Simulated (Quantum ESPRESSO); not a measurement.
Input and output of a self-consistent single point for Ni5Ge3 (P1, 16 atoms in the cell) (Quantum ESPRESSO)

Computed with LDA (PZ), PSlibrary ultrasoft (LDA) pseudopotentials (plane waves; Quantum ESPRESSO 7.5).

Input:

```fortran
&CONTROL
   calculation = 'scf'
   prefix = 'ni5ge3'
   outdir = './tmp'
   pseudo_dir = './'
   verbosity = 'high'
   tprnfor = .true.
   tstress = .true.
/
&SYSTEM
   ibrav = 0
   nat = 16
   ntyp = 2
   ecutwfc = 50
   ecutrho = 300
   occupations = 'smearing'
   smearing = 'marzari-vanderbilt'
   degauss = 0.0036749
/
&ELECTRONS
   conv_thr = 1.0d-10
   mixing_beta = 0.7
/
ATOMIC_SPECIES
Ni    58.6934  Ni.pz-n-rrkjus_psl.1.0.0.UPF
Ge    72.6300  Ge.pz-n-rrkjus_psl.1.0.0.UPF
CELL_PARAMETERS {angstrom}
   5.358480000    -3.336985000     0.000000000
   5.358480000     3.336985000     0.000000000
  -3.239245000     0.000000000     5.411891000
ATOMIC_POSITIONS {alat}
Ni    0.903102674    0.262933276    0.127452206
Ni    0.285885123   -0.263348775    0.734539100
Ni    0.541648614    0.261068820    0.298808484
Ni    0.633843939   -0.259002429    0.550698569
Ni    0.164452290    0.263001997    0.434958173
Ni    0.420453658   -0.265629258   -0.004810407
Ni   -0.009681823   -0.093389862    0.507243732
Ni    1.183425292    0.083060023    0.356168150
Ni    0.938974897   -0.089877156    0.784889340
Ni    0.260626268    0.089730728    0.066235471
Ge    0.470646522    0.425469253    0.654734870
Ge    0.715847073   -0.419667077    0.209026796
Ge    0.364733389   -0.077267892    0.370239297
Ge    0.815111319    0.064763294    0.468184359
Ge    1.084972187   -0.059655202    0.050919499
Ge    0.110246161    0.077809731    0.820592316
K_POINTS {automatic}
4 4 4  0 0 0
```

Output (repeated stretches shortened):

```
     file Ni.pz-n-rrkjus_psl.1.0.0.UPF: wavefunction(s)  3D renormalized
     G-vector sticks info
     --------------------
     sticks:   dense  smooth     PW     G-vecs:    dense   smooth      PW
     Sum        3037    2029    603               114611    62439    9935

     bravais-lattice index     =            0
     lattice parameter (alat)  =      11.9291  a.u.
     unit-cell volume          =    1306.0852 (a.u.)^3
     number of atoms/cell      =           16
     number of atomic types    =            2
     number of electrons       =       124.00
     number of Kohn-Sham states=           74
     kinetic-energy cutoff     =      50.0000  Ry
     charge density cutoff     =     300.0000  Ry
     scf convergence threshold =      1.0E-10
     mixing beta               =       0.7000
     number of iterations used =            8  plain     mixing
     Exchange-correlation= LDA
                           (   1   1   0   0   0   0   0)

     crystal axes: (cart. coord. in units of alat)
               a(1) = (   0.848856  -0.528624   0.000000 )
               a(2) = (   0.848856   0.528624   0.000000 )
               a(3) = (  -0.513141   0.000000   0.857317 )

     reciprocal axes: (cart. coord. in units 2 pi/alat)
               b(1) = (  0.589028 -0.945852  0.352558 )
               b(2) = (  0.589028  0.945852  0.352558 )
               b(3) = ( -0.000000  0.000000  1.166429 )

     ./Ni.pz-n-rrkjus_psl.1.0.0.UPF
     Pseudo is Ultrasoft + core correction, Zval = 10.0
     Using radial grid of 1195 points,  6 beta functions with:
     Q(r) pseudized with 0 coefficients

     ./Ge.pz-n-rrkjus_psl.1.0.0.UPF
     Pseudo is Ultrasoft + core correction, Zval =  4.0
     Using radial grid of 1207 points,  4 beta functions with:
     Q(r) pseudized with 0 coefficients

     atomic species   valence    mass     pseudopotential
     Ni               10.00    58.69340     Ni( 1.00)
   [... lines left out ...]
         9        Ni     tau(   9) = (  0.9148120  0.7447910  0.9155180  )
        10        Ni     tau(  10) = (  0.0919960  0.2617400  0.0772590  )
        11        Ge     tau(  11) = (  0.1056250  0.9104870  0.7637020  )
        12        Ge     tau(  12) = (  0.8922910  0.0984050  0.2438150  )
        13        Ge     tau(  13) = (  0.4184530  0.2722850  0.4318580  )
        14        Ge     tau(  14) = (  0.5839290  0.7064420  0.5461040  )
        15        Ge     tau(  15) = (  0.7134560  0.6006060  0.0593940  )
        16        Ge     tau(  16) = (  0.2806480  0.4278410  0.9571630  )

     number of k points=    36  Marzari-Vanderbilt smearing, width (Ry)=  0.0037
                       cart. coord. in units 2pi/alat
        k(    1) = (   0.0000000   0.0000000   0.0000000), wk =   0.0312500
        k(    2) = (   0.0000000   0.0000000   0.2916073), wk =   0.0625000
        k(    3) = (   0.0000000   0.0000000  -0.5832147), wk =   0.0312500
   [... 33 lines left out ...]

     Dense  grid:   114611 G-vectors     FFT dimensions: (  72,  72,  72)

     Smooth grid:    62439 G-vectors     FFT dimensions: (  54,  54,  54)

     Initial potential from superposition of free atoms

     starting charge     123.9943, renormalised to     124.0000
     Self-consistent Calculation

     iteration #  1     ecut=    50.00 Ry     beta= 0.70
     Davidson diagonalization with overlap

---- Real-time Memory Report at c_bands before calling an iterative solver
           453 MiB given to the printing process from OS
           429 MiB allocation reported by mallinfo(arena+hblkhd)
------------------
     ethr =  1.00E-02,  avg # of iterations =  2.1

     total energy              =   -1071.10467892 Ry
     estimated scf accuracy    <       3.12047537 Ry

     iteration #  2     ecut=    50.00 Ry     beta= 0.70
     Davidson diagonalization with overlap

---- Real-time Memory Report at c_bands before calling an iterative solver
           793 MiB given to the printing process from OS
           472 MiB allocation reported by mallinfo(arena+hblkhd)
------------------
     ethr =  2.52E-03,  avg # of iterations =  5.4

     total energy              =   -1068.55748110 Ry
     estimated scf accuracy    <      39.97855031 Ry

     iteration #  3     ecut=    50.00 Ry     beta= 0.70
   [... lines left out ...]
------------------
     ethr =  2.52E-03,  avg # of iterations =  3.0

     total energy              =   -1072.96719808 Ry
     estimated scf accuracy    <       3.59741461 Ry

   [... 56 blocks of this kind left out ...]

     iteration # 60     ecut=    50.00 Ry     beta= 0.70
     Davidson diagonalization with overlap

---- Real-time Memory Report at c_bands before calling an iterative solver
           807 MiB given to the printing process from OS
           487 MiB allocation reported by mallinfo(arena+hblkhd)
------------------
     ethr =  1.00E-13,  avg # of iterations =  2.0

     total energy              =   -1073.35310851 Ry
     estimated scf accuracy    <          1.8E-10 Ry

     iteration # 61     ecut=    50.00 Ry     beta= 0.70
     Davidson diagonalization with overlap

---- Real-time Memory Report at c_bands before calling an iterative solver
           807 MiB given to the printing process from OS
           487 MiB allocation reported by mallinfo(arena+hblkhd)
------------------
     ethr =  1.00E-13,  avg # of iterations =  1.0
     End of self-consistent calculation

          k = 0.0000 0.0000 0.0000 (  7875 PWs)   bands (ev):

    -0.5506   2.7959   2.9127   2.9311   3.0051   3.7455   6.0900   6.1713
     6.2984   6.3644   6.4302   6.6643   6.8134   7.6742   7.8321   7.8425
     7.9427   8.5807   8.6369   8.7827   8.9442   9.0550   9.0987   9.1793
     9.2491   9.3294   9.3729   9.4253   9.6452   9.6744   9.7129   9.7522
     9.8771   9.9385   9.9552  10.0541  10.2299  10.3192  10.4066  10.6659
    10.7047  10.7218  10.7364  10.7998  10.8010  10.8329  10.8949  10.9513
    10.9878  11.0434  11.0954  11.1597  11.1760  11.2178  11.2396  11.2791
    11.3021  11.3398  11.5543  11.7648  12.1043  12.1566  12.2720  12.2879
    12.5199  14.9579  15.1723  15.3398  15.3977  15.6532  16.0171  16.0451
    16.1803  16.6192

     occupation numbers
     1.0000   1.0000   1.0000   1.0000   1.0000   1.0000   1.0000   1.0000
     1.0000   1.0000   1.0000   1.0000   1.0000   1.0000   1.0000   1.0000
     1.0000   1.0000   1.0000   1.0000   1.0000   1.0000   1.0000   1.0000
     1.0000   1.0000   1.0000   1.0000   1.0000   1.0000   1.0000   1.0000
     1.0000   1.0000   1.0000   1.0000   1.0000   1.0000   1.0000   1.0000
     1.0000   1.0000   1.0000   1.0000   1.0000   1.0000   1.0000   1.0000
     1.0000   1.0000   1.0000   1.0000   1.0000   1.0000   1.0000   1.0000
     1.0000   1.0000   1.0000   1.0000   1.0000   1.0000   1.0036   1.0113
     0.0001   0.0000   0.0000   0.0000   0.0000   0.0000   0.0000   0.0000
     0.0000   0.0000

          k = 0.0000 0.0000 0.2916 (  7793 PWs)   bands (ev):

    -0.2463   1.9282   2.6802   2.9733   3.1841   3.5964   5.6167   6.0530
     6.3728   6.4915   6.5741   7.4570   7.5978   7.8490   7.9253   7.9948
     8.2673   8.4594   8.6013   8.7584   8.9704   9.0306   9.1040   9.1934
     9.2479   9.2998   9.3611   9.4513   9.5822   9.6681   9.7391   9.7934
     9.8509   9.9073  10.0157  10.1314  10.2411  10.2666  10.4411  10.4820
    10.5831  10.6782  10.7115  10.7583  10.8083  10.8534  10.8929  10.9388
    10.9917  11.0324  11.0919  11.1369  11.1710  11.2038  11.2771  11.3266
   [... lines left out ...]
     the Fermi energy is    12.4116 ev
!    total energy              =   -1073.35310851 Ry
   [... lines left out ...]
     atom    4 type  1   force =     0.01078246   -0.00096658    0.00362800
     atom    5 type  1   force =     0.00714007   -0.01305863   -0.00848985
     atom    6 type  1   force =     0.01806772    0.00033524    0.00535412
     atom    7 type  1   force =     0.00992095    0.00671880   -0.00696663
     atom    8 type  1   force =     0.01159129    0.01512581    0.03296054
     atom    9 type  1   force =    -0.01285979    0.00187644   -0.01705241
     atom   10 type  1   force =    -0.00322962    0.04060666    0.02238420
     atom   11 type  2   force =    -0.02298890   -0.01401065   -0.05292751
     atom   12 type  2   force =     0.01563561    0.00387514    0.03064052
     atom   13 type  2   force =    -0.01663218    0.00721595    0.02257049
     atom   14 type  2   force =     0.00525008    0.00766739    0.00363332
     atom   15 type  2   force =    -0.02019945   -0.05211729   -0.04058313
     atom   16 type  2   force =     0.00408973   -0.02862629   -0.02012942

     Total force =     0.132287     Total SCF correction =     0.000012

          total   stress  (Ry/bohr**3)                   (kbar)     P=      -49.69
  -0.00038209   0.00003341   0.00003991          -56.21        4.91        5.87
   0.00003341  -0.00033836   0.00002337            4.91      -49.77        3.44
   0.00003991   0.00002337  -0.00029284            5.87        3.44      -43.08

   JOB DONE.
```

The run converged in 61 iterations.

The starting cell comes from a database of computed structures (which also holds hypothetical and non-ambient phases and stackings), without a prior relaxation at this level. Its atoms were displaced at random from the sites of space group no. 15. Spin polarisation is off. With a pressure of about -5 GPa the cell is away from its equilibrium volume at this level. Forces in this geometry exceed 1 eV/Å.

Cost on one core of a shared machine: roughly 40 min.
